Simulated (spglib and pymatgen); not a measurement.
**MoBr3 structure problem**

Space group P6₃/mcm (No. 193); a = 7.526 Å, b = 7.526 Å, c = 6.047 Å, α = 90.00°, β = 90.00°, γ = 120.00°

```json
[
 {"atom": "Mo", "site": "2b", "symmetry": "-3.m", "x": "0.0000", "y": "0.0000", "z": "0.0000"},
 {"atom": "Br", "site": "6g", "symmetry": "m2m", "x": "0.2813", "y": "0.2813", "z": "0.7500"}
]
```

**Question.** List the spots of the zero-order Laue zone for the beam along [211].

**Answer.** one of each Friedel pair, out to 0.86 1/Å (kinematic intensities, thin crystal, no double diffraction; above 0.5 % of the strongest):

```csv
hkl,g (1/Å),d (Å),I (%)
1 0 -2,0.365,2.743,12
2 -3 -1,0.438,2.281,51
1 -3 1,0.438,2.281,51
2 -2 -2,0.451,2.216,100
0 2 -2,0.451,2.216,100
2 -1 -3,0.563,1.777,85
1 1 -3,0.563,1.777,85
3 -5 -1,0.689,1.452,31
2 -5 1,0.689,1.452,31
2 0 -4,0.729,1.371,1.3
3 -2 -4,0.776,1.288,3.3
1 2 -4,0.776,1.288,3.3
3 -6 0,0.797,1.254,27
4 -5 -3,0.861,1.162,7.3
1 -5 3,0.861,1.162,7.3
```

Coordinates from mp-1205355 of the Materials Project (computed, not measured). Worked out with spglib and pymatgen to 0.01 Å.
